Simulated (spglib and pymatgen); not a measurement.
Space group Pm-3m (No. 221); a = 4.7517 Å, b = 4.7517 Å, c = 4.7517 Å, α = 90.00°, β = 90.00°, γ = 90.00°

```json
[
 {"atom": "Lu", "site": "3d", "symmetry": "4/mm.m", "x": "0.0000", "y": "0.0000", "z": "0.5000"},
 {"atom": "Pb", "site": "1b", "symmetry": "m-3m", "x": "0.5000", "y": "0.5000", "z": "0.5000"},
 {"atom": "C", "site": "1a", "symmetry": "m-3m", "x": "0.0000", "y": "0.0000", "z": "0.0000"}
]
```

Task: Do the factor-group analysis of the Γ-point phonons.

Result: Point group m-3m, 5 atoms in the primitive cell, 15 modes. Γ = 4T1u + T2u. Acoustic: T1u. IR active: 3T1u. Raman active: none. Silent: T2u. (Labels as in phonopy's character tables, standard setting.)

Coordinates from mp-1206877 of the Materials Project (computed, not measured). By spglib and pymatgen, symprec 0.01 Å.
